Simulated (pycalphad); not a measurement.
An equivalent pycalphad script:

```python
from pycalphad import Database, equilibrium, calculate, variables as v
import numpy as np
db = Database('COST507.tdb')
comps = ['CU', 'CR', 'VA']
phases = ['BCC_A2', 'FCC_A1', 'LIQUID']
eq = equilibrium(db, comps, phases, {v.X('CR'): 0.2385, v.T: np.arange(2250, 499, -50), v.P: 101325, v.N: 1}, output=['HM', 'SM'])
```

All values are pycalphad results on the COST 507 light-alloy database (1999) (1 atm), not direct measurements. These are 1990s assessments: newer ones move some temperatures and phases. Phase fractions are per mole of atoms. Diffusion is slow at the low end, where real alloys seldom reach equilibrium.

Results at three of the temperatures:

```
T = 1500.00 K, P = 101325 Pa, N = 1 mol of atoms
G = -80187 J/mol, H = 46705 J/mol, S = 84.59 J/(mol K)  (SER reference)
chemical potentials (J/mol): Cu -83865, Cr -68444
phase             fraction      x(Cu)      x(Cr)
LIQUID              0.7925     0.9609     0.0391
BCC_A2              0.2075   7.91e-08     1.0000
```

```
T = 1050.00 K, P = 101325 Pa, N = 1 mol of atoms
G = -47217 J/mol, H = 20498 J/mol, S = 64.49 J/(mol K)  (SER reference)
chemical potentials (J/mol): Cu -49622, Cr -39538
phase             fraction      x(Cu)      x(Cr)
FCC_A1              0.7620     0.9993   0.000687
BCC_A2              0.2380   8.25e-11     1.0000
```

```
T = 700.00 K, P = 101325 Pa, N = 1 mol of atoms
G = -26567 J/mol, H = 10469 J/mol, S = 52.91 J/(mol K)  (SER reference)
chemical potentials (J/mol): Cu -28187, Cr -21394
phase             fraction      x(Cu)      x(Cr)
FCC_A1              0.7615     1.0000   2.89e-06
BCC_A2              0.2385      1e-14     1.0000
```

Changes of the phase set, refined by bisection:

```json
[
 {"T (°C)": "1496.4", "phases above": "liquid", "phases below": "bcc + liquid"},
 {"T (°C)": "1074 ± 3", "phases above": "bcc + liquid", "phases below": "bcc + fcc"}
]
```

FCC_A1 is fcc; BCC_A2 is bcc.
